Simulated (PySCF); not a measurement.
Gas-phase reaction: BH₃ + 3 H₂O → B(OH)₃ + 6 H

Energies from PySCF, thermal terms from the rigid-rotor harmonic-oscillator model, ideal gas at 1 bar. † marks an energy on the PBE0/def2-TZVP geometry and frequencies; other levels use their own. 6-31G* has spherical d functions here. Open shells (unrestricted): H (multiplicity 2); the rest are closed-shell singlets. B3LYP is the form with VWN-RPA correlation.

B3LYP/6-31G* gives ΔH°(298 K) = 851 kJ.

### Question
What do PBE0/def2-QZVP†, ωB97X-V/def2-TZVP†, PBE/def2-SVP give?

### Answer
PBE0/def2-QZVP†: 873 kJ; ωB97X-V/def2-TZVP†: 886 kJ; PBE/def2-SVP: 759 kJ. For scale, ΔH°(298 K) is 851 kJ at this level, 888 kJ at ωB97M-V/def2-TZVP†, and runs from 550 to 1220 kJ over the 20 levels computed († marks an energy on the PBE0/def2-TZVP geometry).
